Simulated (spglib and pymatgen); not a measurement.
Simulated powder pattern, Cu Kα1, λ = 1.54056 Å (kinematic, ideal powder, no thermal factors, no anomalous dispersion; the 14 strongest lines at most, above 1 %, up to 2θ = 90°):

```tsv
2θ (°)	I/Imax (%)
19.52	9.0
27.75	100
32.15	34
34.16	5.2
41.34	7.5
46.10	41
50.52	4.9
54.66	33
56.00	5.8
57.31	6.8
67.25	4.8
74.23	9.6
76.50	7.1
85.41	6.7
```

Question: To which candidate does the pattern belong?
A) TiO2, Pbca (No. 61), a = 5.1491 Å, b = 9.1942 Å, c = 5.4591 Å, α = β = γ = 90.00°
B) Nd2O3, Ia-3 (No. 206), a = b = c = 11.1282 Å, α = β = γ = 90.00°
C) V2O5, Pnma (No. 62), a = 9.9843 Å, b = 3.5724 Å, c = 9.9715 Å, α = β = γ = 90.00°
D) In2O3, Pbca (No. 61), a = 5.5275 Å, b = 5.7045 Å, c = 15.9700 Å, α = β = γ = 90.00°

Answer: B, Nd2O3, Ia-3 (No. 206), a = b = c = 11.1282 Å, α = β = γ = 90.00°

Other candidates: TiO2, DFT-relaxed, Materials Project mp-1840; V2O5, DFT-relaxed, Materials Project mp-25288; In2O3, DFT-relaxed, Materials Project mp-1194571.

Coordinates from mp-1045 of the Materials Project (computed, not measured). Worked out with spglib and pymatgen to 0.01 Å.
